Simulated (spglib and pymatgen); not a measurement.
```cif
data_Er4Ga4Pd4
_chemical_formula_sum 'Er4 Ga4 Pd4'
_space_group_name_H-M_alt 'Pnma'
_space_group_IT_number 62
_space_group_name_Hall '-P 2ac 2n'
_cell_length_a 6.87011
_cell_length_b 4.42111
_cell_length_c 7.53137
_cell_angle_alpha 90.000
_cell_angle_beta 90.000
_cell_angle_gamma 90.000
loop_
_atom_site_label
_atom_site_type_symbol
_atom_site_symmetry_multiplicity
_atom_site_Wyckoff_symbol
_atom_site_fract_x
_atom_site_fract_y
_atom_site_fract_z
_atom_site_occupancy
Er1 Er 4 c 0.48494 0.25000 0.20041 1
Ga1 Ga 4 c 0.17908 0.75000 0.07790 1
Pd1 Pd 4 c 0.21831 0.25000 0.90636 1
```

Problem. List the strongest reflections for Cu Kα radiation (λ = 1.54184 Å).

Solution. Simulated powder pattern, Cu Kα, λ = 1.54184 Å (kinematic, ideal powder, no thermal factors, no anomalous dispersion; the 30 strongest lines at most, above 1 %, up to 2θ = 90°):

```csv
2θ (°),d (Å),I/Imax (%),hkl
23.33,3.813,9.7,(011)
26.74,3.334,5.0,(111)
33.88,2.646,41,(112)
35.16,2.552,100,(211)
35.37,2.538,35,(202)
38.17,2.358,13,(103)
40.82,2.211,37,(020)
41.20,2.191,16,(301)
41.36,2.183,45,(013)
53.34,1.718,6.5,(400)
54.22,1.692,4.8,(303)
54.64,1.680,6.9,(114)
55.10,1.667,20,(222)
55.67,1.651,4.7,(204)
57.11,1.613,8.1,(123)
58.98,1.566,5.5,(411)
59.39,1.556,10,(321)
63.20,1.471,7.5,(105)
67.84,1.382,18,(314)
69.28,1.356,5.8,(420)
69.66,1.350,5.6,(413)
69.90,1.346,5.0,(132)
70.03,1.344,4.4,(323)
70.67,1.333,13,(231)
71.29,1.323,4.4,(224)
74.69,1.271,7.5,(033)
76.95,1.239,8.6,(512)
78.01,1.225,8.1,(125)
80.82,1.189,4.2,(116)
88.45,1.105,4.0,(040)
```

Coordinates from mp-31387 of the Materials Project (computed, not measured). Worked out with spglib and pymatgen to 0.01 Å.
